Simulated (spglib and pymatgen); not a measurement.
Space group Pnma (No. 62); a = 8.856 Å, b = 3.642 Å, c = 12.909 Å, α = 90.00°, β = 90.00°, γ = 90.00°

| atom | site | symmetry | x | y | z |
|---|---|---|---|---|---|
| Cr | 4c | .m. | 0.1550 | 0.2500 | 0.0448 |
| Sb | 4c | .m. | 0.0302 | 0.2500 | 0.6596 |
| S | 4c | .m. | 0.2872 | 0.2500 | 0.2101 |
| S | 4c | .m. | 0.1733 | 0.2500 | 0.4888 |
| S | 4c | .m. | 0.0000 | 0.7500 | 0.1052 |

**Question.** List the strongest reflections for Ag Kα radiation (λ = 0.560885 Å).

**Answer.** Simulated powder pattern, Ag Kα, λ = 0.560885 Å (kinematic, ideal powder, no thermal factors, no anomalous dispersion; the 30 strongest lines at most, above 1 %, up to 2θ = 30°):

```json
[
 {"2θ (°)": "4.40", "d (Å)": "7.303", "I/Imax (%)": "12", "hkl": "(101)"},
 {"2θ (°)": "6.16", "d (Å)": "5.216", "I/Imax (%)": "34", "hkl": "(102)"},
 {"2θ (°)": "7.26", "d (Å)": "4.428", "I/Imax (%)": "20", "hkl": "(200)"},
 {"2θ (°)": "7.68", "d (Å)": "4.188", "I/Imax (%)": "8.4", "hkl": "(201)"},
 {"2θ (°)": "8.31", "d (Å)": "3.870", "I/Imax (%)": "66", "hkl": "(103)"},
 {"2θ (°)": "8.81", "d (Å)": "3.651", "I/Imax (%)": "10", "hkl": "(202)"},
 {"2θ (°)": "9.18", "d (Å)": "3.506", "I/Imax (%)": "21", "hkl": "(011)"},
 {"2θ (°)": "10.78", "d (Å)": "2.986", "I/Imax (%)": "39", "hkl": "(112)"},
 {"2θ (°)": "11.44", "d (Å)": "2.813", "I/Imax (%)": "27", "hkl": "(210)"},
 {"2θ (°)": "11.71", "d (Å)": "2.748", "I/Imax (%)": "100", "hkl": "(211)"},
 {"2θ (°)": "12.35", "d (Å)": "2.608", "I/Imax (%)": "40", "hkl": "(204)"},
 {"2θ (°)": "12.49", "d (Å)": "2.579", "I/Imax (%)": "15", "hkl": "(212)"},
 {"2θ (°)": "12.99", "d (Å)": "2.479", "I/Imax (%)": "12", "hkl": "(105)"},
 {"2θ (°)": "13.23", "d (Å)": "2.434", "I/Imax (%)": "7.9", "hkl": "(303)"},
 {"2θ (°)": "13.82", "d (Å)": "2.330", "I/Imax (%)": "17", "hkl": "(114)"},
 {"2θ (°)": "14.45", "d (Å)": "2.230", "I/Imax (%)": "12", "hkl": "(205)"},
 {"2θ (°)": "15.30", "d (Å)": "2.106", "I/Imax (%)": "41", "hkl": "(015)"},
 {"2θ (°)": "15.39", "d (Å)": "2.094", "I/Imax (%)": "8.5", "hkl": "(402)"},
 {"2θ (°)": "15.93", "d (Å)": "2.024", "I/Imax (%)": "17", "hkl": "(313)"},
 {"2θ (°)": "16.96", "d (Å)": "1.902", "I/Imax (%)": "10", "hkl": "(215)"},
 {"2θ (°)": "17.23", "d (Å)": "1.872", "I/Imax (%)": "12", "hkl": "(411)"},
 {"2θ (°)": "17.26", "d (Å)": "1.869", "I/Imax (%)": "34", "hkl": "(314)"},
 {"2θ (°)": "17.72", "d (Å)": "1.821", "I/Imax (%)": "26", "hkl": "(020)"},
 {"2θ (°)": "17.77", "d (Å)": "1.815", "I/Imax (%)": "19", "hkl": "(412)"},
 {"2θ (°)": "17.87", "d (Å)": "1.805", "I/Imax (%)": "8.2", "hkl": "(107)"},
 {"2θ (°)": "18.64", "d (Å)": "1.732", "I/Imax (%)": "8.7", "hkl": "(413)"},
 {"2θ (°)": "19.60", "d (Å)": "1.648", "I/Imax (%)": "14", "hkl": "(123)"},
 {"2θ (°)": "21.65", "d (Å)": "1.493", "I/Imax (%)": "15", "hkl": "(224)"},
 {"2θ (°)": "22.22", "d (Å)": "1.455", "I/Imax (%)": "20", "hkl": "(118)"},
 {"2θ (°)": "25.11", "d (Å)": "1.290", "I/Imax (%)": "10", "hkl": "(309)"}
]
```

The structure is the DFT-relaxed one (GGA, GGA+U or r2SCAN) of Materials Project entry mp-9130. Worked out with spglib and pymatgen to 0.01 Å.
